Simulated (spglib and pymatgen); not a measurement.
Simulated powder pattern, Co Kα, λ = 1.79026 Å (kinematic, ideal powder, no thermal factors, no anomalous dispersion; the 14 strongest lines at most, above 1 %, up to 2θ = 90°):

| 2θ (°) | I/Imax (%) |
|---|---|
| 23.38 | 21 |
| 38.65 | 17 |
| 45.67 | 100 |
| 47.82 | 53 |
| 55.81 | 11 |
| 61.33 | 5.4 |
| 69.95 | 6.1 |
| 74.88 | 33 |
| 82.88 | 32 |
| 87.61 | 4.6 |

Task: Which structure gives this pattern?
(A) EuInPt4, F-43m (No. 216), a = b = c = 7.6506 Å, α = β = γ = 90.00°
(B) GdInPt4, F-43m (No. 216), a = b = c = 7.6126 Å, α = β = γ = 90.00°
(C) TbInPt4, F-43m (No. 216), a = b = c = 7.5961 Å, α = β = γ = 90.00°

Result: A, EuInPt4, F-43m (No. 216), a = b = c = 7.6506 Å, α = β = γ = 90.00°

Other candidates: GdInPt4, DFT-relaxed, Materials Project mp-1072097; TbInPt4, DFT-relaxed, Materials Project mp-1024984.

Coordinates from mp-1077596 of the Materials Project (computed, not measured). Analysis: spglib and pymatgen, 0.01 Å.
